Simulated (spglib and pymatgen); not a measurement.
Space group C2/c (No. 15); a = 9.207 Å, b = 6.690 Å, c = 6.566 Å, α = γ = 90.00°, β = 109.53°

```
atom  site  symmetry       x       y       z
----  ----  --------  ------  ------  ------
Mg      8f         1  0.2586  0.3971  0.3379
B       4e         2  0.0000  0.1153  0.2500
Br      4e         2  0.0000  0.6308  0.2500
N       8f         1  0.1551  0.1138  0.3196
```

### Question
Expand the sites to the full conventional cell.

### Answer
24 atoms, in fractional coordinates:

```json
[
 {"atom": "Mg", "x": "0.2414", "y": "0.1029", "z": "0.6621"},
 {"atom": "Mg", "x": "0.2414", "y": "0.8971", "z": "0.1621"},
 {"atom": "Mg", "x": "0.2586", "y": "0.3971", "z": "0.3379"},
 {"atom": "Mg", "x": "0.2586", "y": "0.6029", "z": "0.8379"},
 {"atom": "Mg", "x": "0.7414", "y": "0.3971", "z": "0.1621"},
 {"atom": "Mg", "x": "0.7414", "y": "0.6029", "z": "0.6621"},
 {"atom": "Mg", "x": "0.7586", "y": "0.1029", "z": "0.8379"},
 {"atom": "Mg", "x": "0.7586", "y": "0.8971", "z": "0.3379"},
 {"atom": "B", "x": "0.0000", "y": "0.1153", "z": "0.2500"},
 {"atom": "B", "x": "0.0000", "y": "0.8847", "z": "0.7500"},
 {"atom": "B", "x": "0.5000", "y": "0.3847", "z": "0.7500"},
 {"atom": "B", "x": "0.5000", "y": "0.6153", "z": "0.2500"},
 {"atom": "Br", "x": "0.0000", "y": "0.3692", "z": "0.7500"},
 {"atom": "Br", "x": "0.0000", "y": "0.6308", "z": "0.2500"},
 {"atom": "Br", "x": "0.5000", "y": "0.1308", "z": "0.2500"},
 {"atom": "Br", "x": "0.5000", "y": "0.8692", "z": "0.7500"},
 {"atom": "N", "x": "0.1551", "y": "0.1138", "z": "0.3196"},
 {"atom": "N", "x": "0.1551", "y": "0.8862", "z": "0.8196"},
 {"atom": "N", "x": "0.3449", "y": "0.3862", "z": "0.6804"},
 {"atom": "N", "x": "0.3449", "y": "0.6138", "z": "0.1804"},
 {"atom": "N", "x": "0.6551", "y": "0.3862", "z": "0.8196"},
 {"atom": "N", "x": "0.6551", "y": "0.6138", "z": "0.3196"},
 {"atom": "N", "x": "0.8449", "y": "0.1138", "z": "0.1804"},
 {"atom": "N", "x": "0.8449", "y": "0.8862", "z": "0.6804"}
]
```

Coordinates from mp-1102794 of the Materials Project (computed, not measured). Worked out with spglib and pymatgen to 0.01 Å.
